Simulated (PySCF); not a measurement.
Gas-phase reaction: TiCl₃OH + 3 HCl + 3 O ⇌ Ti(OH)₄ + 6 Cl

Computed with PySCF and rigid-rotor harmonic-oscillator thermochemistry at 1 bar. † marks an energy on the PBE0/def2-TZVP geometry and frequencies; other levels use their own. Open shells (unrestricted): O (multiplicity 3), Cl (multiplicity 2); the rest are closed-shell singlets. Spin-orbit splitting is ignored; it lowers the true energy and changes the entropy of O, Cl. TiCl₃OH, Ti(OH)₄: computed as isolated molecules; such fragments, hydroxides, amides, oligomers or adducts are transient or little studied in the gas.

```tsv
level	ΔH°(298 K), kJ
PBE/def2-SVP	-152
PBE/def2-TZVP†	-133
PBE0/def2-TZVP	?
LDA/def2-TZVP†	-193
ωB97M-V/def2-TZVP†	?
```

Problem. What belongs in the gaps?

Solution. 
- PBE0/def2-TZVP, ΔH°(298 K), kJ: -78
- ωB97M-V/def2-TZVP†, ΔH°(298 K), kJ: -92
